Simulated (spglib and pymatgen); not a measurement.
Space group Pnma (No. 62); a = 14.2840 Å, b = 3.5897 Å, c = 5.2648 Å, α = β = γ = 90.00°

| atom | site | symmetry | x | y | z |
|---|---|---|---|---|---|
| V | 4c | .m. | 0.0814 | 0.2500 | 0.0810 |
| Cd | 4c | .m. | 0.3208 | 0.2500 | 0.1257 |
| O | 4c | .m. | 0.1925 | 0.2500 | 0.8873 |
| O | 4c | .m. | 0.1107 | 0.2500 | 0.3910 |
| O | 4c | .m. | 0.4441 | 0.2500 | 0.4610 |

Which lines does a powder of this crystal give with Mo Kα radiation (λ = 0.71073 Å)?

Simulated powder pattern, Mo Kα, λ = 0.71073 Å (kinematic, ideal powder, no thermal factors, no anomalous dispersion; the 30 strongest lines at most, above 1 %, up to 2θ = 45°):

| 2θ (°) | d (Å) | I/Imax (%) | hkl |
|---|---|---|---|
| 5.70 | 7.142 | 39 | (200) |
| 9.62 | 4.238 | 25 | (201) |
| 11.42 | 3.571 | 17 | (400) |
| 11.55 | 3.531 | 66 | (301) |
| 13.76 | 2.966 | 75 | (011) |
| 13.81 | 2.955 | 77 | (401) |
| 14.06 | 2.904 | 100 | (111) |
| 15.78 | 2.589 | 40 | (102) |
| 16.14 | 2.532 | 69 | (410) |
| 16.27 | 2.511 | 25 | (501) |
| 21.12 | 1.939 | 73 | (312) |
| 22.84 | 1.795 | 33 | (020) |
| 22.96 | 1.785 | 17 | (800) |
| 24.08 | 1.704 | 44 | (512)+(203) |
| 24.41 | 1.681 | 14 | (711) |
| 25.46 | 1.613 | 10 | (702) |
| 25.66 | 1.600 | 15 | (321) |
| 25.69 | 1.599 | 11 | (810) |
| 26.05 | 1.577 | 20 | (013) |
| 26.08 | 1.575 | 17 | (403) |
| 26.21 | 1.567 | 13 | (113) |
| 26.79 | 1.534 | 23 | (421) |
| 26.87 | 1.530 | 11 | (811) |
| 27.88 | 1.475 | 17 | (122) |
| 28.17 | 1.460 | 11 | (521) |
| 29.42 | 1.399 | 15 | (911) |
| 32.61 | 1.266 | 11 | (820) |
| 33.10 | 1.248 | 9.5 | (713) |
| 34.94 | 1.184 | 13 | (423) |
| 35.43 | 1.168 | 13 | (414) |

Coordinates from mp-556857 of the Materials Project (computed, not measured). Analysis: spglib and pymatgen, 0.01 Å.
